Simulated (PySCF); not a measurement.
Gas-phase reaction: 3 SiH2Cl ⇌ c-Si3H6 + 3 Cl

Computed with PySCF and rigid-rotor harmonic-oscillator thermochemistry at 1 bar. † marks an energy on the PBE0/def2-TZVP geometry and frequencies. MP2 and CCSD(T) freeze the core. Open shells (unrestricted): SiH2Cl (multiplicity 2), Cl (multiplicity 2); the rest are closed-shell singlets. Spin-orbit splitting is ignored; it lowers the true energy and changes the entropy of Cl. SiH2Cl, c-Si3H6: computed as isolated molecules; such fragments, hydroxides, amides, oligomers or adducts are transient or little studied in the gas. MP2 isn't extrapolated to the basis-set limit. CCSD(T) isn't extrapolated to the basis-set limit.

MP2/def2-TZVPP† gives ΔH°(298 K) = 578 kJ.

### Question
What do HF/def2-TZVP†, PBE0/def2-QZVP†, CCSD(T)/def2-TZVPP† give?

### Answer
HF/def2-TZVP†: 482 kJ; PBE0/def2-QZVP†: 557 kJ; CCSD(T)/def2-TZVPP†: 518 kJ. For scale, ΔH°(298 K) is 578 kJ at this level, 555 kJ at ωB97M-V/def2-TZVP†, and runs from 431 to 678 kJ over the 20 levels computed.
